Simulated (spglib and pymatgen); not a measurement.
```cif
data_Mo9Si6V9
_chemical_formula_sum 'V9 Si6 Mo9'
_space_group_name_H-M_alt 'R32 :H'
_space_group_IT_number 155
_space_group_name_Hall 'R 3 2"'
_cell_length_a 6.76181
_cell_length_b 6.76181
_cell_length_c 8.27804
_cell_angle_alpha 90.000
_cell_angle_beta 90.000
_cell_angle_gamma 120.000
loop_
_atom_site_label
_atom_site_type_symbol
_atom_site_symmetry_multiplicity
_atom_site_Wyckoff_symbol
_atom_site_fract_x
_atom_site_fract_y
_atom_site_fract_z
_atom_site_occupancy
V1 V 9 d 0.00000 0.25126 0.00000 1
Si1 Si 6 c 0.00000 0.00000 0.24323 1
Mo1 Mo 9 e 0.24950 0.24950 0.50000 1
```

**Question.** Do the factor-group analysis of the Γ-point phonons.

**Answer.** Point group 32, 8 atoms in the primitive cell, 24 modes. Γ = 3A1 + 5A2 + 8E. Acoustic: A2 + E. IR active: 4A2 + 7E. Raman active: 3A1 + 7E. Silent: none. (Labels as in phonopy's character tables, standard setting.)

Coordinates from mp-1216468 of the Materials Project (computed, not measured). By spglib and pymatgen, symprec 0.01 Å.
